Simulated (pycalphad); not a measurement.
Computed with pycalphad from the COST 507 light-alloy database (1999), at 1 atm. The data set is of 1999 and partly superseded. Phase fractions are per mole of atoms.

**Question.** Give the equilibrium state of Al-6.72Sn-1.8Zn (at.%) at 420 K.

**Answer.** 
```
T = 420.00 K, P = 101325 Pa, N = 1 mol of atoms
G = -13273 J/mol, H = 3347 J/mol, S = 39.57 J/(mol K)  (SER reference)
chemical potentials (J/mol): Al -12498, Sn -22126, Zn -19587
phase             fraction      x(Al)      x(Sn)      x(Zn)
FCC_A1              0.9324     0.9809   4.04e-06     0.0191
BCT_A5              0.0676     0.0031     0.9940     0.0028
```

**Question.** Give the equilibrium state of Al-6.72Sn-1.8Zn (at.%) at 860 K.

**Answer.** 
```
T = 860.00 K, P = 101325 Pa, N = 1 mol of atoms
G = -36188 J/mol, H = 20266 J/mol, S = 65.64 J/(mol K)  (SER reference)
chemical potentials (J/mol): Al -33621, Sn -62875, Zn -67024
phase             fraction      x(Al)      x(Sn)      x(Zn)
FCC_A1              0.6696     0.9887     0.0018     0.0095
LIQUID              0.3304     0.7649     0.1998     0.0353
```

FCC_A1 is fcc; BCT_A5 is bct (Sn).
